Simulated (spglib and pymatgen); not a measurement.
Ba$_{3}$SrNb$_{2}$O$_{9}$ in P6₃/mmc

Space group P6₃/mmc (No. 194); a = 6.100 Å, b = 6.100 Å, c = 16.111 Å, α = 90.00°, β = 90.00°, γ = 120.00°

| atom | site | symmetry | x | y | z |
|---|---|---|---|---|---|
| Ba | 2b | -6m2 | 0.0000 | 0.0000 | 0.2500 |
| Ba | 4f | 3m. | 0.6667 | 0.3333 | 0.1271 |
| Sr | 2a | -3m. | 0.0000 | 0.0000 | 0.0000 |
| Nb | 4f | 3m. | 0.3333 | 0.6667 | 0.1558 |
| O | 6h | mm2 | 0.0318 | 0.5159 | 0.2500 |
| O | 12k | .m. | 0.1724 | 0.3447 | 0.1023 |

Task: How many optical modes are there at Γ, of which symmetry, and which show in IR and Raman spectra?

Result: Point group 6/mmm, 30 atoms in the primitive cell, 90 modes. Γ = 5A1g + 2A2g + 6B1g + B2g + 6E1g + 8E2g + A1u + 7A2u + 2B1u + 6B2u + 9E1u + 7E2u. Acoustic: A2u + E1u. IR active: 6A2u + 8E1u. Raman active: 5A1g + 6E1g + 8E2g. Silent: 2A2g + 6B1g + B2g + A1u + 2B1u + 6B2u + 7E2u. (Labels as in phonopy's character tables, standard setting.)

Structure: Materials Project mp-540794, relaxed with DFT. Analysis: spglib and pymatgen, 0.01 Å.
